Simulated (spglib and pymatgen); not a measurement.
A powder of Ta$_{2}$Be$_{17}$ is trigonal.

Simulated powder pattern, Cu Kα, λ = 1.54184 Å (kinematic, ideal powder, no thermal factors, no anomalous dispersion; the 18 strongest lines at most, above 1 %, up to 2θ = 90°):

```csv
2θ (°),I/Imax (%)
16.19,70
21.69,23
24.20,100
24.96,31
29.26,20
35.05,90
36.42,18
38.32,20
42.58,31
44.21,13
49.58,23
49.99,43
51.03,15
56.29,16
57.42,17
67.37,13
68.74,13
73.06,23
```

Question: Assign Miller indices and find the cell.

Answer: Centring R, a = b = 7.3549 Å, c = 10.7015 Å, α = β = 90.00°, γ = 120.00°. Lines: 16.19° (1 0 -1 1), 21.69° (0 1 -1 2), 24.20° (1 1 -2 0), 24.96° (0003), 29.26° (0 2 -2 1), 35.05° (1 1 -2 3), 36.42° (1 0 -1 4), 38.32° (2 1 -3 1), 42.58° (3 0 -3 0), 44.21° (0 2 -2 4), 49.58° (2 2 -4 0), 49.99° (0 3 -3 3)+(3 0 -3 3), 51.03° (2 1 -3 4), 56.29° (2 2 -4 3), 57.42° (1 1 -2 6), 67.37° (4 1 -5 0), 68.74° (3 0 -3 6)+(0 3 -3 6), 73.06° (4 1 -5 3)+(1 4 -5 3). The structure behind the pattern has space group R-3m, hexagonal axes (No. 166); the lines alone need not fix it.

The structure is the DFT-relaxed one (GGA, GGA+U or r2SCAN) of Materials Project entry mp-1189402. Worked out with spglib and pymatgen to 0.01 Å.
